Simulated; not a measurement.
Species: sum formula BNH (charge +1, singlet). It need not be the lowest isomer of its formula. 
Structure (B3LYP-D3(BJ)/def2-TZVP minimum search):
SMILES: B#[NH+]
```xyz
3

B      0.0000     0.0000    -0.8158
N      0.0000     0.0000     0.3836
H      0.0000     0.0000     1.3940
```
Charge +1, spin multiplicity 1.

Basis-set convergence of Hartree-Fock and CCSD(T) correlation energies (hartree) with the program. Cores are frozen in the correlated levels unless marked. Spin-orbit coupling is left out. No relativistic terms.

The Hartree-Fock reference is unstable (checked in the largest basis), which strains HF and MP2. 

```tsv
basis	functions	E(HF)	E(corr, CCSD(T))
def2-SVP	33	-79.16255	-0.24587
def2-TZVPP	76	-79.24919	-0.29077
def2-QZVPP	144	-79.25265	-0.30719
```

Extrapolating the two largest sets (X = 3 and 4) as X^-3: E(corr) = (64·(-0.30719) - 27·(-0.29077))/37 = -0.3192 Eh, an estimate of the basis-set limit. The largest set recovers 96.2 % of it, the smallest 77.0 %.
